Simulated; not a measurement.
Worked example: self-consistent single point of Cs₂SnBr₄ (P1, 7 atoms in the cell) in the unnamed code

Method of the run: LDA (PW92), default PAW files made with PBE (plane waves; the unnamed code).

Input:

Input for the unnamed code:
```yaml
crystal:
  lattice:
    - [-2.793840, 2.793840, 9.787859]
    - [2.793840, -2.793840, 9.787859]
    - [2.793840, 2.793840, -9.787859]
  atoms:
    - { symbol: Sn, position: [0.004147, -0.000454, 0.003124] }
    - { symbol: Cs, position: [0.359032, 0.356271, -0.007005] }
    - { symbol: Cs, position: [0.642811, 0.640475, 0.004135] }
    - { symbol: Br, position: [0.487352, 0.001352, 0.491843] }
    - { symbol: Br, position: [0.003066, 0.503052, 0.503637] }
    - { symbol: Br, position: [0.186748, 0.180096, 0.004553] }
    - { symbol: Br, position: [0.816844, 0.819208, -0.000287] }
basis:
  ecutwfc: 420.0
kpoints:
  mp_grid: { grid: [3, 3, 4] }
hamiltonian:
  xc: lda
  pseudopotentials: { kind: paw }
scf:
  occupations: { method: gaussian, width: 0.1 }
output:
  forces: true
  eigenvalues: true
  stress: true
```

The program printed (abridged):

```
WARN dft: RAYON_NUM_THREADS=1 ignored (pool sized by the plan → 1); use --threads N
basis.fft_grid_basis auto: the FFT boxes are laid along the combinations [[1, 0, 1], [0, 1, 1], [0, 0, 1]] of the cell's own vectors, 5.588, 5.588 and 10.555 Å …
Pseudopotentials: kind: paw
Pseudopotential: Sn, paw, valence charge 14
Pseudopotential: Cs, paw, valence charge 9
Pseudopotential: Br, paw, valence charge 7
Crystal: 7 atoms, lattice volume = 305.598 Å³
Basis set: ecut = 420 eV, 5969 PW (Γ), FFT grids on a1+a3, a2+a3, a3
Bands: 37, of which v1, the nominal top of the filled ones, is band 30 counted from 1 (29 counted from 0)
Symmetry: 1 space group operations
Space group: P1 (ITA 1), of the structure as read, at distance tolerance 6.7e-5 Å
k-points: 19 of 36 (time reversal used)
PAW frozen core: Sn, regenerated for the run's functional, and the local potential with it
PAW frozen core: Cs, regenerated for the run's functional, and the local potential with it
PAW frozen core: Br, regenerated for the run's functional, and the local potential with it
Initial density: superposition of atomic densities (neutral atoms: chi_scale 0, normalization atom), corrected by the library's trained network
Initial wavefunctions: pseudopotential atomic-orbital guess
Eigensolver: davidson
Functional: x = slater, c = lda
SCF iter   1: F=—  HF=-27673.378712 eV  |F-HF|=—  |Δ(HF+E_count)|=         —  Δρ=3.77e-3  dr2=4.13e-2  ethr=1.77e-3  ⟨swp⟩=12.1  Hψ=4113  notcnv=0
all-band conjugate gradients solve this SCF's bands
preconditioner: auto → Resta (q_TF=auto, 2.080 Å⁻¹)
SCF iter   2: F=—  HF=-27673.369710 eV  |F-HF|=—  |Δ(HF+E_count)|=   9.00e-3  Δρ=1.93e-3  dr2=1.07e-2  ethr=6.88e-5  ⟨swp⟩=2.6  Hψ=1412  notcnv=0  defer=1
SCF iter   3: F=—  HF=-27673.367039 eV  |F-HF|=—  |Δ(HF+E_count)|=   2.67e-3  Δρ=3.81e-4  dr2=7.99e-4  ethr=1.78e-5  ⟨swp⟩=2.7  Hψ=1283  notcnv=0  defer=1
SCF iter   4: F=—  HF=-27673.366931 eV  |F-HF|=—  |Δ(HF+E_count)|=   1.08e-4  Δρ=1.00e-4  dr2=7.41e-5  ethr=1.33e-6  ⟨swp⟩=2.8  Hψ=1189  notcnv=0  defer=1
SCF iter   5: F=—  HF=-27673.367035 eV  |F-HF|=—  |Δ(HF+E_count)|=   1.03e-4  Δρ=3.23e-5  dr2=5.51e-6  ethr=1.23e-7  ⟨swp⟩=2.7  Hψ=1209  notcnv=0  defer=1
SCF iter   6: F=—  HF=-27673.367038 eV  |F-HF|=—  |Δ(HF+E_count)|=   3.28e-6  Δρ=7.15e-6  dr2=2.90e-7  ethr=9.19e-9  ⟨swp⟩=2.6  Hψ=1267  notcnv=0  defer=1
SCF iter   7: F=-27673.367038 eV  HF=-27673.367038 eV  |F-HF|=2.53e-9  |Δ(HF+E_count)|=   2.21e-7  Δρ=2.64e-6  dr2=3.45e-8  ethr=1.67e-10  ⟨swp⟩=14.4  Hψ=3918  notcnv=0
SCF 1 converged in 7 iterations: F = -27673.367038 eV  dr2 = 3.45e-8
SCF converged after 7 iterations
Free energy (F): -27673.367038 eV
Harris-Foulkes:  -27673.367038 eV  (|F-HF|=2.53e-9)
Internal energy: -27673.367038 eV  (E = F + TS)
E sigma→0 (E₀):  -27673.367038 eV
Fermi energy:    3.325225 eV
--- Per-component energies (eV) ---
  E_band       = -416.256568
  E_kinetic    = 1003.878843
  E_local      = -3466.139300  (includes V_loc(G=0)·N_el)
  E_nonlocal   = 323.275104
  E_hartree    = 1467.964841
  E_xc         = -1769.219770
  E_vxc        = -770.477114  (∫ρ·V_xc dr)
  E_paw        = -22439.054635  (= ΣΔE_a)
  E_vpaw       = -442.723904  (= ΣTr[D̂ρ^β])
  E_aug_tail   = -0.000004  (compensation charges beyond the density's cutoff)
  E_ewald      = -2795.864173
  E_core_change = 1.792056  (= ΣΔE_core)
  E_smearing   = -0.000000  (= −TS)
  E_closure    = 0.000000  (closes the sum)
  Σ components = -27673.367038   (vs F -27673.367038, Δ=0.00e0)
--- Forces (eV/Å), atoms counted from 1 ---
  atom   1  Sn     0.02219595    -0.14047922     0.02596620
  atom   2  Cs     0.00369968     0.00435309    -0.24339199
  atom   3  Cs     0.00131446    -0.00684858     0.22298797
  atom   4  Br    -0.00725965     0.14380400     0.00057430
  atom   5  Br    -0.02197040    -0.00309152    -0.00266634
  atom   6  Br    -0.00148067    -0.00572271    -0.81118960
  atom   7  Br     0.00350332     0.00798812     0.80770856
  max |Σ_I F_I| component: 1.09e-5 eV/Å
--- Stress (GPa, compression-positive) ---
       -0.596315      -0.004845      -0.006885
       -0.004845      -0.526241      -0.019467
       -0.006885      -0.019468      -3.690155
  P = ⅓ Tr σ = -1.6042 GPa (-16.042 kbar)
  The stress holds the Pulay correction. Without it, at fixed plane waves, as pw.x and ABINIT print it: P = -1.6189 GPa
--- Band table (eV; the first three rows and the last of 19) ---
  k-point 0: bands = ["-19.0072", "-18.9791", "-18.9563", "-18.9537", "-18.9384", "-18.2954", "-18.2868", "-12.7750", "-12.2217", "-10.6409", "-10.5958", "-5.0706", "-5.0628", "-5.0376", "-5.0364", "-5.0265", "-5.0263", "-3.3500", "-2.5206", [...]
  k-point 1: bands = ["-18.9976", "-18.9755", "-18.9565", "-18.9539", "-18.9389", "-18.2928", "-18.2851", "-12.6540", "-12.3717", "-10.6332", "-10.6046", "-5.1078", "-5.0770", "-5.0727", "-5.0535", "-5.0395", "-5.0365", "-4.9236", "-1.6263", [...]
  k-point 2: bands = ["-18.9879", "-18.9719", "-18.9567", "-18.9542", "-18.9394", "-18.2905", "-18.2834", "-12.5306", "-12.5032", "-10.6243", "-10.6048", "-5.7677", "-5.1402", "-5.1189", "-5.0911", "-5.0782", "-5.0499", "-5.0412", "-1.0651", [...]
  k-point 18: bands = ["-18.9989", "-18.9742", "-18.9567", "-18.9538", "-18.9389", "-18.2924", "-18.2854", "-12.5878", "-12.4463", "-10.6318", "-10.6088", "-5.1210", "-5.0920", "-5.0466", "-5.0438", "-5.0239", "-5.0075", "-4.7929", "-2.2091", [...]
```

The run converged in 7 iterations.

The starting cell was generated: these elements placed on a structure prototype, without a prior relaxation; it need not be a known phase or ordering of this composition. Its atoms were displaced at random. The unnamed code's pressure includes its estimate of the finite-basis (Pulay) stress.
